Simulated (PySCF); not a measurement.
Gas-phase reaction: SnI2 + 2 Cl = SnCl2 + I2

Method: PySCF energies plus ideal-gas RRHO corrections (1 bar). † marks an energy on the PBE0/def2-TZVP geometry and frequencies. MP2 and CCSD(T) freeze the core. Open shells (unrestricted): Cl (multiplicity 2, electronic degeneracy 6); the rest are closed-shell singlets. Spin-orbit splitting is ignored; it lowers the true energy and changes the entropy of Cl. I, Sn: scalar-relativistic def2 core potential, no spin-orbit coupling. MP2 isn't extrapolated to the basis-set limit; its ΔH°(298 K) is -313.6 kJ in def2-SVP and -373.2 kJ in def2-TZVPP. CCSD(T) isn't extrapolated to the basis-set limit; its ΔH°(298 K) is -302.8 kJ in def2-SVP and -355.4 kJ in def2-TZVPP. The harmonic model lacks anharmonicity and excited electronic states, which grow with temperature; levels with a mode under 35 cm⁻¹ are left out. Soft modes under 120 cm⁻¹ make the harmonic entropy rough for SnI2, SnCl2.

ΔH° and ΔS° at 298 K: BLYP/def2-TZVP† -375 kJ, -115 J/K; CCSD(T)/def2-TZVPP† -355 kJ, -115 J/K; MP2/def2-TZVPP† -373 kJ, -115 J/K; PBE0/def2-QZVP† -383 kJ, -115 J/K; PBE0/def2-SVP† -357 kJ, -115 J/K; LDA/def2-TZVP† -467 kJ, -115 J/K.

With the heat capacities included, give log10 K (1 bar) at 500, 800, 1000, 2000, 2500 K from BLYP/def2-TZVP†, CCSD(T)/def2-TZVPP†, MP2/def2-TZVPP†, PBE0/def2-QZVP†, PBE0/def2-SVP†, LDA/def2-TZVP†.


```tsv
T (K)	BLYP/def2-TZVP†	CCSD(T)/def2-TZVPP†	MP2/def2-TZVPP†	PBE0/def2-QZVP†	PBE0/def2-SVP†	LDA/def2-TZVP†
500	33.1	31.1	32.9	33.9	31.2	42.7
800	18.3	17.1	18.2	18.8	17.2	24.4
1000	13.4	12.4	13.3	13.8	12.5	18.2
2000	3.5	3.0	3.4	3.7	3.0	5.9
2500	1.5	1.1	1.4	1.6	1.1	3.4
```
